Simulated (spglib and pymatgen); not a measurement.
**Tm2SbTe in R-3m**

Space group R-3m, hexagonal axes (No. 166); a = b = 4.3114 Å, c = 21.1346 Å, α = β = 90.00°, γ = 120.00°

| atom | site | symmetry | x | y | z |
|---|---|---|---|---|---|
| Tm | 6c | 3m | 0.0000 | 0.0000 | 0.2544 |
| Sb | 3a | -3m | 0.0000 | 0.0000 | 0.0000 |
| Te | 3b | -3m | 0.0000 | 0.0000 | 0.5000 |

The cell is strained by -3 % along [110]; perpendicular directions and fractional coordinates are kept.

### Question
What space group results, and how do the sites split?

### Answer
Monoclinic, point group 2/m (order 4, from 12), Pearson symbol mS8. (No energy is implied.) Sites in one of the equivalent settings:

Space group C2/m (No. 12); a = 7.4675 Å, b = 4.1820 Å, c = 7.4717 Å, α = γ = 90.00°, β = 109.46°

```csv
atom,site,symmetry,x,y,z
Tm,4i,m,0.2456,0.5000,0.2369
Sb,2a,2/m,0.0000,0.0000,0.0000
Te,2d,2/m,0.0000,0.5000,0.5000
```

Structure: Materials Project mp-1216529, relaxed with DFT. Analysis: spglib and pymatgen, 0.01 Å.
